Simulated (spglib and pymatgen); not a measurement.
## SmRh3: a form to analyse

A powder of SmRh3 is hexagonal.

Simulated powder pattern, Ag Kα, λ = 0.560885 Å (kinematic, ideal powder, no thermal factors, no anomalous dispersion; the 18 strongest lines at most, above 1 %, up to 2θ = 30°):

```tsv
2θ (°)	I/Imax (%)
11.60	46
12.23	34
14.13	11
14.25	37
14.28	100
14.71	14
14.74	20
15.18	33
15.95	11
20.90	18
21.86	18
22.20	9.9
22.53	27
22.80	8.0
24.60	29
27.27	8.1
28.78	9.5
28.80	15
```

Task: Index the lines and give the lattice centring and cell parameters.

Result: Centring P, a = 5.266 Å, b = 5.266 Å, c = 17.490 Å, α = 90.00°, β = 90.00°, γ = 120.00°. Lines: 11.60° (1 0 -1 5), 12.23° (1 1 -2 0), 14.13° (2 0 -2 0), 14.25° (2 0 -2 1), 14.28° (1 1 -2 4), 14.71° (1 0 -1 7), 14.74° (0008), 15.18° (2 0 -2 3), 15.95° (2 0 -2 4), 20.90° (2 1 -3 5), 21.86° (2 0 -2 9), 22.20° (1 1 -2 10), 22.53° (3 0 -3 4), 22.80° (2 1 -3 7), 24.60° (2 2 -4 0), 27.27° (3 1 -4 5), 28.78° (1 1 -2 14)+(3 1 -4 7), 28.80° (2 2 -4 8). The structure behind the pattern has space group P6₃/mmc (No. 194); the lines alone need not fix it.

Structure: Materials Project mp-1191108, relaxed with DFT. By spglib and pymatgen, symprec 0.01 Å.
